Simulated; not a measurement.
# InAg (Pm-3m): a soft mode frozen in, part 3 of 3

Aim: this structure of InAg (Pm-3m) is to be tested for unstable modes, and one is followed downhill.

DFT PBEsol, scalar-relativistic, plane waves, PAW; PAW set soft_1.

So far. Step 5 (Energy along the mode, all amplitudes (two of the runs …): The lowest of the steps tried is at 0.32 Å, 14.2 meV/atom below the parent; the bottom of the well need not coincide with a step. Step 7 (The new phase in its own primitive cell): The largest force component left is 0.43 meV/Å and the pressure is 0.000 GPa, within the tolerances set. The cell now holds 19.72 Å³/atom. The relaxed cell has a, b, c = 5.043, 3.063, 5.108 Å (conventional setting).

### 8. Modes of the new phase, k-mesh 8×14×8

A relaxed structure may still be a saddle point, so its zone-centre modes are computed. No field response is asked, since the mesh shows no gap.

input.yaml reads:

```yaml
crystal:
  lattice:
    - [5.0425978302, 0.0, 0.0]
    - [0.0, 3.0627233681, 0.0]
    - [0.0, 0.0, 5.1076744299]
  atoms:
    - { symbol: In, position: [0.25, 0.5, 0.8214835127] }
    - { symbol: In, position: [0.75, 0.5, 0.1785164873] }
    - { symbol: Ag, position: [0.25, 0.0, 0.3361683248] }
    - { symbol: Ag, position: [0.75, 0.0, 0.6638316752] }
kpoints:
  mp_grid: { grid: [8, 14, 8] }
hamiltonian:
  xc: pbesol
  pseudopotentials: { kind: paw, paw: { folder: soft_1 }, xc_functional: pbe }
scf:
  occupations: { method: methfessel_paxton, width: 0.2 }
output:
  eigenvalues: true
phonons:
  method: dfpt
```

Started as:

```
$ dft run input.yaml --threads 4 --pin off --max-ram 10240MiB --backend cpu --events-out ev --progress --plain --runs-dir out
```

Numbers of over 12 decimals in the logs are rounded to 6 here.

Log:

```text
zone centre: on kpoints.mp_grid the ground state, and the responses unless they are solved on pairs of k-points, stand on 200 of the mesh's 896 k-points, reduced under 4 symmetry operations, with k and −k counted as one. Each operation leaves every solved displacement unchanged or reverses it
[...]
Crystal: 4 atoms, lattice volume = 78.883 Å³
Basis set: ecut = 420 eV, 1527 PW (Γ), exchange–correlation on 72×48×72 points (8 copies of the dense FFT grid, shifted against one another)
Bands: 39, of which v1, the nominal top of the filled ones, is band 32 counted from 1 (31 counted from 0)
Symmetry: 8 space group operations
k-points: 200 of 896 (irreducible under 4 space group operations, time reversal used)
[...]
SCF iter   1: F=—  HF=-26097.253557 eV  |F-HF|=—  |Δ(HF+E_count)|=         —  Δρ=8.40e-2  dr2=7.25e0  ethr=3.10e-3  ⟨swp⟩=6.1  Hψ=28228  notcnv=0
[...]
SCF iter  12: F=-26095.598001 eV  HF=-26095.598001 eV  |F-HF|=3.64e-12  |Δ(HF+E_count)|=    0.00e0  S|Δr|=    0.00e0  Δρ=4.36e-8  dr2=1.78e-12  ethr=1.00e-12  ⟨swp⟩=10.8  Hψ=39069  notcnv=0
SCF 1 converged in 12 iterations: F = -26095.598001 eV  dr2 = 1.78e-12
[...]
DFPT response loops at Γ: preconditioner auto → Kerker (q_TF=auto, 2.635 Å⁻¹) (partly filled bands, converged f_vac=0.000); β = 1.00, the filter's whole step (`scf.mixing.beta` (0.50) is not read by the response loops under this deck's `scf.mixing.preconditioner`; to damp them name `kerker` or `kerker_dos`, under which they read `scf.mixing.beta`, and type it under 1.00, their step now; both keys bind the ground state too); Broyden in place of MSR1
SCF converged after 12 iterations
[...]
Free energy (F): -26095.598001 eV
[...]
Internal energy: -26095.598766 eV  (E = F + TS)
E sigma→0 (E₀):  -26095.598192 eV
Entropy (-TS):   0.000765 eV (0.191 meV/atom)
Fermi energy:    14.820191 eV
[...]
--- Band table (eV; the first three rows and the last of 200) ---
  k-point 0: bands = [... 28 lower, 10.4323, 11.6438, 12.1119, 12.7186, 13.7936, 17.7255, 17.9902, 19.2438, ... 3 higher]
  k-point 1: bands = [... 28 lower, 10.4318, 11.1377, 11.8960, 13.3469, 14.3908, 17.0154, 17.4432, 20.3008, ... 3 higher]
  k-point 2: bands = [... 28 lower, 10.3501, 10.4305, 12.5017, 13.4037, 15.5120, 16.3955, 16.7161, 21.5811, ... 3 higher]
  k-point 199: bands = [... 28 lower, 12.2885, 12.2885, 12.6692, 12.6692, 14.0734, 14.0734, 15.7527, 15.7527, ... 3 higher]
--- Phonons (Γ-DFPT): 6 representative perturbations + reference, on 200 of 896 k-points (Σ response iterations 18) ---
  k mesh reduced under 4 symmetry operations, with k and −k counted as one. Each operation leaves every solved displacement unchanged or reverses it
  ASR residual: 7.129e-5 → 0.000e0 eV/Å²; symmetrization residual: 3.930e-5 eV/Å²
  ASR residual per site (eV/Å²): 6.17e-5 6.17e-5 7.13e-5 7.13e-5
  Γ frequencies (cm⁻¹): 0.00 0.00 0.00 46.22 56.71 58.84 63.82 78.89 79.05 128.99 133.03 144.87
  non-analytic LO–TO correction: not included (Born effective charges unavailable; polar crystals: no LO–TO splitting at Γ)
```

Wall time 1.8 min (4 threads of Arm Neoverse V1, shared host); peak memory 1.9 GiB.

Numbers from this step:

* sum-rule residual before enforcement: 7.13e-5 eV/Å²
* point group: mmm
* highest optical mode at the zone centre (no LO-TO term): 144.9 cm⁻¹
* lowest optical zone-centre mode: 46.22 cm⁻¹

Patterns of degenerate modes are one choice out of their space. The modes at Γ (shares of kinetic energy by element, %):

| mode | frequency (cm⁻¹) | symmetry | In % | Ag % |
| --- | --- | --- | --- | --- |
| 1 | 0.0 | acoustic | 52 | 48 |
| 2 | 0.0 | acoustic | 52 | 48 |
| 3 | 0.0 | acoustic | 52 | 48 |
| 4 | 46.2 | B3g | 50 | 50 |
| 5 | 56.7 | B2g | 39 | 61 |
| 6 | 58.8 | Ag | 38 | 62 |
| 7 | 63.8 | B3g | 50 | 50 |
| 8 | 78.9 | B2u | 48 | 52 |
| 9 | 79.0 | B3u | 48 | 52 |
| 10 | 129.0 | B1u | 48 | 52 |
| 11 | 133.0 | B2g | 61 | 39 |
| 12 | 144.9 | Ag | 62 | 38 |

Displacements in mode 4 (46.2 cm⁻¹), the largest set to 1:
```
In1  0.00 -0.97  0.00
In2  0.00  0.97  0.00
Ag3  0.00 -1.00  0.00
Ag4  0.00  1.00  0.00
```

Displacements in mode 8 (78.9 cm⁻¹), the largest set to 1:
```
In1  0.00 -0.94  0.00
In2  0.00 -0.94  0.00
Ag3  0.00  1.00  0.00
Ag4  0.00  1.00  0.00
```

Before it was imposed, the acoustic sum rule was missed by 7.1e-5 eV/Å². Small misses are needed for a sound result but don't prove that mesh and cutoff are converged. The lowest optical mode is real, 46.2 cm⁻¹.

### 9. Results

```json
{
  "unstable mode of the parent": "q = (0, -0.5, -0.5), 47i cm⁻¹",
  "depth at the lowest point sampled": "14.2 meV/atom",
  "largest atomic shift at that point": "0.32 Å",
  "space group reached (within 0.01 Å)": "Pmma",
  "energy gained over the parent (first relaxation, on the mesh of the frozen mode)": "45.2 meV/atom",
  "volume per atom, phase reached": "19.7 Å³",
  "lowest optical zone-centre mode, phase reached": "46.2 cm⁻¹",
  "highest optical mode at the zone centre (no LO-TO term), phase reached": "145 cm⁻¹"
}
```

What this shows: Along this mode the structure falls into Pmma, 45.2 meV/atom below the parent. At the parent's cell the well is 14.24 meV/atom deep on the steps tried, with its lowest point at a shift of 0.32 Å. Relaxing atoms and cell changes the gain by +30.93 meV/atom against the lowest step (energies at zero smearing). Most of the total comes from this relaxation. The new phase has no imaginary mode at the zone centre of its cell; other wavevectors were not checked. Of the 4 patterns followed to their end from this parent, this one reaches the lowest energy. Each path keeps the symmetry of its pattern, so a lower phase may lie along a pattern not tried. With no gap, or one that is small against the smearing, the frequencies hang on the k mesh and the smearing, most of all near Kohn anomalies. The PAW files were made for PBE and serve the other functionals too.

[Logs are printed without paths, hosts, clocks, repeated set-up lines and the standing remarks that a program may print on its own settings, such as how far it seeks lower states.]

[Hosts, paths, dates, database ids (printed as entryN), source tags and the programs' standing remarks are cut or masked in the printed files.]
